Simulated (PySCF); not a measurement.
Gas-phase reaction: Si2O2 + C3O2 → Si2C + 2 CO2

Method: PySCF energies plus ideal-gas RRHO corrections (1 bar). S°(298 K) at PBE0/def2-TZVP differs from the NASA 1993 table for Si2C (+23 J/mol/K); whether the harmonic model or the table's entry is off was not settled. † marks an energy on the PBE0/def2-TZVP geometry and frequencies; other levels use their own. MP2 and CCSD(T) freeze the core. 6-31G* has spherical d functions here. All species are closed-shell singlets. B3LYP is the form with VWN-RPA correlation. Si2O2: computed as isolated molecules; such fragments, hydroxides, amides, oligomers or adducts are transient or little studied in the gas. MP2 isn't extrapolated to the basis-set limit; its ΔH°(298 K) is 190.9 kJ in def2-SVP and 277.5 kJ in def2-TZVPP. CCSD(T) isn't extrapolated to the basis-set limit; its ΔH°(298 K) is 174.9 kJ in def2-SVP and 262.4 kJ in def2-TZVPP. The harmonic model lacks anharmonicity and excited electronic states, which grow with temperature; levels with a mode under 35 cm⁻¹ are left out. Soft modes under 120 cm⁻¹ make the harmonic entropy rough for C3O2. Warning, large T1 diagnostic: C3O2 (CCSD(T)/def2-TZVPP†). Warning, point group unlike the PBE0 one: Si2C (B3LYP/6-31G*).

```csv
level,"ΔE electronic, kJ","ΔH°(298 K), kJ","ΔS°(298 K), J/K","ΔG°(2000 K), kJ"
B3LYP/6-31G*,252,250,149,-34
B3LYP/def2-TZVP†,287,285,145,21
BLYP/def2-TZVP†,274,272,145,8
CCSD(T)/def2-TZVPP†,264,262,145,-2
MP2/def2-SVP†,193,191,145,-73
PBE/def2-SVP,239,236,160,-58
PBE0/def2-TZVP,286,284,145,20
r2SCAN/def2-TZVP†,297,295,145,31
LDA/def2-TZVP†,347,345,145,81
ωB97M-V/def2-TZVP†,298,296,145,32
ωB97X-V/def2-TZVP†,295,293,145,29
```
ΔH° is lowest at MP2/def2-SVP† and highest at LDA/def2-TZVP†. No reference value is set beside these.
